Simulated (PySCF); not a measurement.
CH5AlAsFO, SMILES C[O][Al]([F])[AsH2].

Coordinates come from a B3LYP-D3(BJ)/def2-SVP optimisation. The structure was generated by enumeration; whether it is a known compound was not checked. The values are those of a single conformer.

Vertical ionisation energy (IE) and electron affinity (EA) in eV. Rows of orbital energies are one-electron estimates. Where ΔSCF, EOM or ADC give a negative EA the extra electron is unbound and the value depends on the basis.

```tsv
level	IE	EA
−ε(HOMO), −ε(LUMO), HF/def2-TZVP (PySCF)	[?]	[?]
−ε(HOMO), −ε(LUMO), PBE/def2-TZVP (PySCF)	6.62	1.46
```

Complete the blanks. (Estimate from the structure and the level; the computed values follow.)


- −ε(HOMO), −ε(LUMO), HF/def2-TZVP (PySCF), IE: 9.97
- −ε(HOMO), −ε(LUMO), HF/def2-TZVP (PySCF), EA: -2.18
